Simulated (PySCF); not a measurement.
Gas-phase reaction: WO2Cl2 + 2 Cl2 → WCl6 + O2

Energies from PySCF (xtb for GFN2), thermal terms from the rigid-rotor harmonic-oscillator model, ideal gas at 1 bar. † marks an energy on the PBE0/def2-TZVP geometry and frequencies; other levels use their own. MP2 freezes the core. Open shells (unrestricted): O2 (multiplicity 3); the rest are closed-shell singlets. GFN2 has no spin-polarisation term. W: scalar-relativistic def2 core potential, no spin-orbit coupling. MP2 isn't extrapolated to the basis-set limit; its ΔH°(298 K) is 105.1 kJ in def2-SVP and 152.9 kJ in def2-TZVPP. The harmonic model lacks anharmonicity and excited electronic states, which grow with temperature; levels with a mode under 35 cm⁻¹ are left out. Soft modes under 120 cm⁻¹ make the harmonic entropy rough for WO2Cl2, WCl6.

```json
[
 {"level": "GFN2-xTB", "ΔE electronic, kJ": "36", "ΔH°(298 K), kJ": "40", "ΔS°(298 K), J/K": "-152", "ΔG°(2000 K), kJ": "314"},
 {"level": "HF/def2-TZVP†", "ΔE electronic, kJ": "102", "ΔH°(298 K), kJ": "105", "ΔS°(298 K), J/K": "-165", "ΔG°(2000 K), kJ": "404"},
 {"level": "MP2/def2-TZVPP†", "ΔE electronic, kJ": "150", "ΔH°(298 K), kJ": "153", "ΔS°(298 K), J/K": "-165", "ΔG°(2000 K), kJ": "452"},
 {"level": "PBE0/def2-SVP†", "ΔE electronic, kJ": "20", "ΔH°(298 K), kJ": "23", "ΔS°(298 K), J/K": "-165", "ΔG°(2000 K), kJ": "322"},
 {"level": "LDA/def2-TZVP†", "ΔE electronic, kJ": "45", "ΔH°(298 K), kJ": "48", "ΔS°(298 K), J/K": "-165", "ΔG°(2000 K), kJ": "347"},
 {"level": "ωB97M-V/def2-TZVP†", "ΔE electronic, kJ": "123", "ΔH°(298 K), kJ": "126", "ΔS°(298 K), J/K": "-165", "ΔG°(2000 K), kJ": "425"}
]
```
ΔH° is lowest at PBE0/def2-SVP† and highest at MP2/def2-TZVPP†. No reference value is set beside these.
